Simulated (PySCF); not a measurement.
Gas-phase reaction: 5 C2H3Cl → 2 Cl2 + 3 C3H4 (allene) + CH3Cl

Method: PySCF energies (xtb for GFN2) plus ideal-gas RRHO corrections (1 bar). † marks an energy on the PBE0/def2-TZVP geometry and frequencies; other levels use their own. MP2 and CCSD(T) freeze the core. 6-31G* has spherical d functions here. All species are closed-shell singlets. B3LYP is the form with VWN-RPA correlation. MP2 isn't extrapolated to the basis-set limit; its ΔH°(298 K) is 445.8 kJ in def2-SVP and 417.7 kJ in def2-TZVPP. CCSD(T) isn't extrapolated to the basis-set limit; its ΔH°(298 K) is 412.3 kJ in def2-SVP and 386.9 kJ in def2-TZVPP. The harmonic model lacks anharmonicity and excited electronic states, which grow with temperature; levels with a mode under 35 cm⁻¹ are left out.

```tsv
level	ΔE electronic, kJ	ΔH°(298 K), kJ	ΔS°(298 K), J/K	ΔG°(1000 K), kJ
B3LYP/6-31G*	384	372	89	280
B3LYP/def2-TZVP†	342	329	90	235
BLYP/def2-TZVP†	315	301	90	208
CCSD(T)/def2-SVP†	426	412	90	319
GFN2-xTB	303	292	93	197
HF/def2-TZVP†	379	365	90	272
M06-2X/def2-TZVP†	376	362	90	269
MP2/def2-SVP†	459	446	90	352
PBE/def2-SVP	393	380	92	284
PBE0/def2-SVP†	419	406	90	312
ωB97X-V/def2-TZVP†	396	382	90	289
```
ΔH° is lowest at GFN2-xTB and highest at MP2/def2-SVP†. No reference value is set beside these.
